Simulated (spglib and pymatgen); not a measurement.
```cif
data_As3Hf3Ru3
_chemical_formula_sum 'Hf3 As3 Ru3'
_space_group_name_H-M_alt 'P-62m'
_space_group_IT_number 189
_space_group_name_Hall 'P -6 -2'
_cell_length_a 6.54922
_cell_length_b 6.54922
_cell_length_c 3.88830
_cell_angle_alpha 90.000
_cell_angle_beta 90.000
_cell_angle_gamma 120.000
loop_
_atom_site_label
_atom_site_type_symbol
_atom_site_symmetry_multiplicity
_atom_site_Wyckoff_symbol
_atom_site_fract_x
_atom_site_fract_y
_atom_site_fract_z
_atom_site_occupancy
Hf1 Hf 3 g 0.41910 0.41910 0.50000 1
As1 As 2 c 0.33333 0.66667 0.00000 1
As2 As 1 b 0.00000 0.00000 0.50000 1
Ru1 Ru 3 f 0.00000 0.24583 0.00000 1
```

Task: How many optical modes are there at Γ, of which symmetry, and which show in IR and Raman spectra?

Result: Point group -6m2, 9 atoms in the primitive cell, 27 modes. Γ = 2A1' + 2A2' + 7E' + A1'' + 4A2'' + 2E''. Acoustic: E' + A2''. IR active: 6E' + 3A2''. Raman active: 2A1' + 6E' + 2E''. Silent: 2A2' + A1''. (Labels as in phonopy's character tables, standard setting.)

The structure is the DFT-relaxed one (GGA, GGA+U or r2SCAN) of Materials Project entry mp-1079079. Analysis: spglib and pymatgen, 0.01 Å.
